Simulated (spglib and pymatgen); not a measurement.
```yaml
crystal:
  lattice:
    - [5.37912, 0.00000, 0.00000]
    - [0.00000, 7.34038, 0.00000]
    - [0.00000, 0.00000, 5.74767]
  atoms:
    - { symbol: Al, position: [0.71222, 0.91434, 0.00000] }
    - { symbol: Al, position: [0.28778, 0.08566, 0.00000] }
    - { symbol: Al, position: [0.21222, 0.58566, 0.50000] }
    - { symbol: Al, position: [0.78778, 0.41434, 0.50000] }
    - { symbol: Al, position: [0.50000, 0.00000, 0.50000] }
    - { symbol: Al, position: [0.00000, 0.50000, 0.00000] }
    - { symbol: H, position: [0.29722, 0.08403, 0.29835] }
    - { symbol: H, position: [0.70278, 0.91597, 0.70165] }
    - { symbol: H, position: [0.70278, 0.91597, 0.29835] }
    - { symbol: H, position: [0.29722, 0.08403, 0.70165] }
    - { symbol: H, position: [0.79722, 0.41597, 0.20165] }
    - { symbol: H, position: [0.20278, 0.58403, 0.79835] }
    - { symbol: H, position: [0.20278, 0.58403, 0.20165] }
    - { symbol: H, position: [0.79722, 0.41597, 0.79835] }
    - { symbol: H, position: [0.59819, 0.13791, 0.00000] }
    - { symbol: H, position: [0.40181, 0.86209, 0.00000] }
    - { symbol: H, position: [0.09819, 0.36209, 0.50000] }
    - { symbol: H, position: [0.90181, 0.63791, 0.50000] }
    - { symbol: H, position: [0.32566, 0.80090, 0.50000] }
    - { symbol: H, position: [0.67434, 0.19910, 0.50000] }
    - { symbol: H, position: [0.82566, 0.69910, 0.00000] }
    - { symbol: H, position: [0.17434, 0.30090, 0.00000] }
    - { symbol: H, position: [0.00000, 0.00000, 0.00000] }
    - { symbol: H, position: [0.50000, 0.50000, 0.50000] }
```

Give it as an XYZ file.


```xyz
24
Lattice="5.3791 0.0000 0.0000 0.0000 7.3404 0.0000 0.0000 0.0000 5.7477" Properties=species:S:1:pos:R:3 pbc="T T T"
Al     3.8311     6.7116     0.0000
Al     1.5480     0.6288     0.0000
Al     1.1416     4.2990     2.8738
Al     4.2376     3.0414     2.8738
Al     2.6896     0.0000     2.8738
Al     0.0000     3.6702     0.0000
H      1.5988     0.6168     1.7148
H      3.7803     6.7236     4.0329
H      3.7803     6.7236     1.7148
H      1.5988     0.6168     4.0329
H      4.2883     3.0534     1.1590
H      1.0908     4.2870     4.5887
H      1.0908     4.2870     1.1590
H      4.2883     3.0534     4.5887
H      3.2177     1.0123     0.0000
H      2.1614     6.3281     0.0000
H      0.5282     2.6579     2.8738
H      4.8509     4.6825     2.8738
H      1.7518     5.8789     2.8738
H      3.6274     1.4615     2.8738
H      4.4413     5.1317     0.0000
H      0.9378     2.2087     0.0000
H      0.0000     0.0000     0.0000
H      2.6896     3.6702     2.8738
```

Structure: Materials Project mp-570130, relaxed with DFT. (spglib and pymatgen; tolerance 0.01 Å.)
